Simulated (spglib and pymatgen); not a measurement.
The cell below is in an arbitrary setting: basis, origin, orientation and order of atoms are not standard.

```
Cs2V4O9
1.0
   -5.73156     0.00000    15.27215
    5.73156     0.00000     0.00000
    5.73156     5.73156    15.27215
Cs O V
4 18 8
Direct
  0.69093   0.28304   0.37035
  0.66877   0.75610   0.89251
  0.20831   0.33996   0.35297
  0.18615   0.81302   0.87513
  0.57164   0.63702   0.38943
  0.60260   0.41082   0.24283
  0.68854   0.29803   0.62274
  0.90387   0.07445   0.44156
  0.33557   0.50615   0.44156
  0.26133   0.86009   0.40016
  0.18854   0.79803   0.62274
  0.06091   0.65967   0.40016
  0.97321   0.02161   0.80392
  0.81617   0.43639   0.84532
  0.84278   0.25354   0.00265
  0.27448   0.68524   0.00265
  0.10502   0.25862   0.85605
  0.61575   0.23597   0.84532
  0.77206   0.83744   0.38943
  0.03430   0.84252   0.24283
  0.30544   0.45904   0.85605
  0.54151   0.58991   0.80392
  0.92819   0.97231   0.33517
  0.99356   0.74356   0.76980
  0.88352   0.35250   0.47568
  0.35305   0.52791   0.91031
  0.94889   0.12375   0.91031
  0.28768   0.75666   0.47568
  0.52403   0.56815   0.33517
  0.58940   0.33940   0.76980
```

Question: Find the space group, the conventional cell and the occupied Wyckoff positions.

Answer: Tetragonal, point group 4/m, Pearson symbol tP30; the primitive cell holds 30 atoms. Sites, in one of the equivalent choices of origin:

Space group P4₂/m (No. 84); a = b = 5.7316 Å, c = 15.2721 Å, α = β = γ = 90.00°

```tsv
atom	site	symmetry	x	y	z
Cs	4j	m..	0.2524	0.7302	0.0000
V	8k	1	0.2876	0.1471	0.2021
O	8k	1	0.2333	0.2226	0.1002
O	8k	1	0.1812	0.3799	0.2842
O	2e	-4..	0.0000	0.0000	0.2500
```

Structure: Materials Project mp-560444, relaxed with DFT. Worked out with spglib and pymatgen to 0.01 Å.
